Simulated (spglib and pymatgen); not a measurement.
**PmN in Fm-3m**

Space group Fm-3m (No. 225); a = b = c = 5.0981 Å, α = β = γ = 90.00°

```csv
atom,site,symmetry,x,y,z
Pm,4a,m-3m,0.0000,0.0000,0.0000
N,4b,m-3m,0.5000,0.5000,0.5000
```

In the conventional cell, repeated periodically, the N atom at (0.5000, 0.5000, 0.5000) of the first cell is removed; no atom relaxes.

Problem. What space group results, and how do the sites split?

Solution. Cubic, point group m-3m (order 48, from 48), Pearson symbol cP7. (No energy is implied.) Sites in one of the equivalent settings:

Space group Pm-3m (No. 221); a = b = c = 5.0981 Å, α = β = γ = 90.00°

```tsv
atom	site	symmetry	x	y	z
Pm	1a	m-3m	0.0000	0.0000	0.0000
N	3d	4/mm.m	0.0000	0.0000	0.5000
Pm	3c	4/mm.m	0.0000	0.5000	0.5000
```

The structure is the DFT-relaxed one (GGA, GGA+U or r2SCAN) of Materials Project entry mp-1018160. Worked out with spglib and pymatgen to 0.01 Å.
